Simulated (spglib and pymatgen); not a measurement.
RbH₂OF in Pnma

```cif
data_H8F4O4Rb4
_chemical_formula_sum 'Rb4 H8 O4 F4'
_space_group_name_H-M_alt 'Pnma'
_space_group_IT_number 62
_space_group_name_Hall '-P 2ac 2n'
_cell_length_a 8.18683
_cell_length_b 4.22104
_cell_length_c 8.47498
_cell_angle_alpha 90.000
_cell_angle_beta 90.000
_cell_angle_gamma 90.000
loop_
_space_group_symop_operation_xyz
  'x, y, z'
  '-x, -y, -z'
  '-x+1/2, -y, z+1/2'
  'x+1/2, y, -z+1/2'
  'x+1/2, -y+1/2, -z+1/2'
  '-x+1/2, y+1/2, z+1/2'
  '-x, y+1/2, -z'
  'x, -y+1/2, z'
loop_
_atom_site_label
_atom_site_type_symbol
_atom_site_symmetry_multiplicity
_atom_site_Wyckoff_symbol
_atom_site_fract_x
_atom_site_fract_y
_atom_site_fract_z
_atom_site_occupancy
Rb1 Rb 4 c 0.24027 0.25000 0.45779 1
H1 H 8 d 0.03172 0.06110 0.74035 1
O1 O 4 c 0.00478 0.75000 0.19762 1
F1 F 4 c 0.40187 0.25000 0.14724 1
```

Question: What layers does a cut along (010) meet, and what is the surface unit cell?

Answer: Surface mesh 8.187 Å × 8.475 Å, angle 90.0°, area 69.38 Å². The stacking repeats (up to a lateral shift) every 4.221 Å. Layers (atoms within 0.1 Å grouped), per mesh:

| layer | height (Å) | atoms | gap to next (Å) |
|---|---|---|---|
| 1 | 0.00 | F2 O2 Rb2 | 0.80 |
| 2 | 0.80 | H2 | 0.52 |
| 3 | 1.31 | H2 | 0.80 |
| 4 | 2.11 | F2 O2 Rb2 | 0.80 |
| 5 | 2.91 | H2 | 0.52 |
| 6 | 3.42 | H2 | 0.80 |

Structure: Materials Project mp-23700, relaxed with DFT. Analysis: spglib and pymatgen, 0.01 Å.
